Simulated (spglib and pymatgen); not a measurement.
## Rb in Cmcm

Space group Cmcm (No. 63); a = 5.0763 Å, b = 8.8894 Å, c = 8.4480 Å, α = 90.00°, β = 90.00°, γ = 90.00°

```csv
atom,site,symmetry,x,y,z
Rb,4c,m2m,0.0000,0.1603,0.7500
```

Task: Generate every atomic position in the conventional cell.

Result: 4 atoms, in fractional coordinates:

| atom | x | y | z |
|---|---|---|---|
| Rb | 0.0000 | 0.1603 | 0.7500 |
| Rb | 0.0000 | 0.8397 | 0.2500 |
| Rb | 0.5000 | 0.3397 | 0.2500 |
| Rb | 0.5000 | 0.6603 | 0.7500 |

The structure is the DFT-relaxed one (GGA, GGA+U or r2SCAN) of Materials Project entry mp-975204. By spglib and pymatgen, symprec 0.01 Å.
